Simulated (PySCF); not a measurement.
Gas-phase reaction: 2 AlCH3 + 3 H2 + C4H6 (butadiene) → 2 Al(CH3)3

Energies from PySCF, thermal terms from the rigid-rotor harmonic-oscillator model, ideal gas at 1 bar. † marks an energy on the PBE0/def2-TZVP geometry and frequencies. MP2 freezes the core. All species are closed-shell singlets. B3LYP is the form with VWN-RPA correlation. Methyl groups turn as free rotors in Al(CH3)3. AlCH3: computed as isolated molecules; such fragments, hydroxides, amides, oligomers or adducts are transient or little studied in the gas. MP2 isn't extrapolated to the basis-set limit; its ΔH°(298 K) is -604.8 kJ in def2-SVP and -622.9 kJ in def2-TZVPP. The harmonic model lacks anharmonicity and excited electronic states, which grow with temperature; levels with a mode under 35 cm⁻¹ are left out. Internal rotation in C4H6 (butadiene) is treated as a harmonic vibration of one conformer, which makes the entropy rough.

ΔH° and ΔS° at 298 K: B3LYP/def2-TZVP† -555 kJ, -452 J/K; MP2/def2-SVP† -605 kJ, -452 J/K; PBE0/def2-QZVP† -631 kJ, -452 J/K; PBE0/def2-SVP† -644 kJ, -452 J/K.

Question: With the heat capacities included, give log10 K (1 bar) at 500, 1000, 1600, 1800, 2000 K from B3LYP/def2-TZVP†, MP2/def2-SVP†, PBE0/def2-QZVP†, PBE0/def2-SVP†.

Answer: 
```tsv
T (K)	B3LYP/def2-TZVP†	MP2/def2-SVP†	PBE0/def2-QZVP†	PBE0/def2-SVP†
500	34.2	39.4	42.1	43.4
1000	4.7	7.3	8.7	9.4
1600	-6.3	-4.7	-3.8	-3.4
1800	-8.3	-6.8	-6.1	-5.7
2000	-9.9	-8.6	-7.9	-7.6
```
